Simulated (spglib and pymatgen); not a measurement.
Ba3TbIrRuO9: a form to analyse

Space group P6₃mc (No. 186); a = b = 5.9610 Å, c = 14.7757 Å, α = β = 90.00°, γ = 120.00°

| atom | site | symmetry | x | y | z |
|---|---|---|---|---|---|
| Ba | 2b | 3m. | 0.6667 | 0.3333 | 0.0945 |
| Ba | 2b | 3m. | 0.6667 | 0.3333 | 0.4044 |
| Ba | 2a | 3m. | 0.0000 | 0.0000 | 0.2501 |
| Tb | 2a | 3m. | 0.0000 | 0.0000 | 0.4986 |
| Ru | 2b | 3m. | 0.3333 | 0.6667 | 0.1637 |
| Ir | 2b | 3m. | 0.3333 | 0.6667 | 0.3352 |
| O | 6c | .m. | 0.0199 | 0.5100 | 0.2493 |
| O | 6c | .m. | 0.1763 | 0.3526 | 0.0893 |
| O | 6c | .m. | 0.1756 | 0.3511 | 0.4126 |

### Question
List the strongest reflections for Cu Kα radiation (λ = 1.54184 Å).

### Answer
Simulated powder pattern, Cu Kα, λ = 1.54184 Å (kinematic, ideal powder, no thermal factors, no anomalous dispersion; the 30 strongest lines at most, above 1 %, up to 2θ = 90°):

| 2θ (°) | d (Å) | I/Imax (%) | hkl |
|---|---|---|---|
| 18.20 | 4.873 | 15 | (1 0 -1 1) |
| 20.99 | 4.232 | 4.6 | (1 0 -1 2) |
| 24.99 | 3.564 | 19 | (1 0 -1 3) |
| 29.74 | 3.004 | 64 | (1 0 -1 4) |
| 29.98 | 2.981 | 100 | (1 1 -2 0) |
| 34.99 | 2.565 | 13 | (1 0 -1 5) |
| 39.41 | 2.286 | 14 | (2 0 -2 3) |
| 42.74 | 2.116 | 35 | (2 0 -2 4) |
| 46.48 | 1.954 | 14 | (1 0 -1 7) |
| 46.73 | 1.944 | 8.1 | (2 0 -2 5) |
| 50.30 | 1.814 | 6.0 | (2 1 -3 3) |
| 52.63 | 1.739 | 6.9 | (1 0 -1 8) |
| 53.08 | 1.725 | 24 | (2 1 -3 4) |
| 53.23 | 1.721 | 20 | (3 0 -3 0) |
| 56.30 | 1.634 | 11 | (2 0 -2 7) |
| 56.52 | 1.628 | 7.6 | (2 1 -3 5) |
| 61.76 | 1.502 | 6.1 | (2 0 -2 8) |
| 62.30 | 1.490 | 18 | (2 2 -4 0) |
| 65.10 | 1.433 | 11 | (2 1 -3 7) |
| 70.16 | 1.341 | 5.8 | (2 1 -3 8) |
| 70.54 | 1.335 | 11 | (3 1 -4 4) |
| 73.50 | 1.289 | 3.2 | (3 1 -4 5) |
| 78.51 | 1.218 | 5.5 | (4 0 -4 4) |
| 81.18 | 1.185 | 5.7 | (3 1 -4 7) |
| 85.28 | 1.138 | 8.6 | (1 1 -2 12) |
| 85.89 | 1.132 | 3.6 | (3 1 -4 8) |
| 86.25 | 1.128 | 7.0 | (3 2 -5 4) |
| 86.37 | 1.127 | 11 | (4 1 -5 0) |
| 88.34 | 1.106 | 2.9 | (2 1 -3 11) |
| 88.88 | 1.101 | 3.0 | (4 0 -4 7) |

Structure: Materials Project mp-1228219, relaxed with DFT. By spglib and pymatgen, symprec 0.01 Å.
